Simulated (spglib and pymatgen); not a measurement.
```cif
data_EuSn3
_chemical_formula_sum 'Eu1 Sn3'
_space_group_name_H-M_alt 'Pm-3m'
_space_group_IT_number 221
_space_group_name_Hall '-P 4 2 3'
_cell_length_a 4.76441
_cell_length_b 4.76441
_cell_length_c 4.76441
_cell_angle_alpha 90.000
_cell_angle_beta 90.000
_cell_angle_gamma 90.000
loop_
_atom_site_label
_atom_site_type_symbol
_atom_site_symmetry_multiplicity
_atom_site_Wyckoff_symbol
_atom_site_fract_x
_atom_site_fract_y
_atom_site_fract_z
_atom_site_occupancy
Eu1 Eu 1 a 0.00000 0.00000 0.00000 1
Sn1 Sn 3 c 0.00000 0.50000 0.50000 1
```

### Question
Describe the stacking of atomic layers parallel to (111) and the surface mesh of an ideal cut.

### Answer
Surface mesh 6.738 Å × 6.738 Å, angle 120.0°, area 39.32 Å². The stacking repeats (up to a lateral shift) every 2.751 Å. Layers (atoms within 0.1 Å grouped), per mesh:

| layer | height (Å) | atoms | gap to next (Å) |
|---|---|---|---|
| 1 | 0.00 | Eu Sn3 | 2.75 |

Structure: Materials Project mp-20387, relaxed with DFT. (spglib and pymatgen; tolerance 0.01 Å.)
